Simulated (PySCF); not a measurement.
Gas-phase reaction: C₄H₆ (butadiene) + 2 H₂ = 2 C₂H₅

Energies from PySCF, thermal terms from the rigid-rotor harmonic-oscillator model, ideal gas at 1 bar. 'Table' is the NASA 1993 thermochemical table (part measured, part estimated). S°(298 K) at PBE0/def2-TZVP differs from the NASA 1993 table for C₂H₅ (+9 J/mol/K); whether the harmonic model or the table's entry is off was not settled. † marks an energy on the PBE0/def2-TZVP geometry and frequencies; other levels use their own. CCSD(T) freezes the core. 6-31G* has spherical d functions here. Open shells (unrestricted): C₂H₅ (multiplicity 2); the rest are closed-shell singlets. B3LYP is the form with VWN-RPA correlation. CCSD(T) isn't extrapolated to the basis-set limit; its ΔH°(298 K) is 109.5 kJ in def2-SVP and 122.0 kJ in def2-TZVPP. The harmonic model lacks anharmonicity and excited electronic states, which grow with temperature; levels with a mode under 35 cm⁻¹ are left out. Internal rotation in C₄H₆ (butadiene), C₂H₅ is treated as a harmonic vibration of one conformer, which makes the entropy rough. The table's entry may be an old estimate for C₂H₅ (not checked at source).

log10 K (1 bar standard state):

```
T (K)  table  B3LYP/6-31G*  B3LYP/def2-TZVP†  CCSD(T)/def2-SVP†
-----  -----  ------------  ----------------  -----------------
500    -15.9         -11.9             -13.2              -12.9
600    -13.9         -10.3             -11.3              -11.1
1200    -9.1          -6.3              -6.8               -6.7
1800    -7.6          -5.1              -5.3               -5.3
2000    -7.4          -4.8              -5.0               -5.0
```
Ten kJ in ΔG° is worth 1.04 decades in K at 500 K and 0.26 at 2000 K.
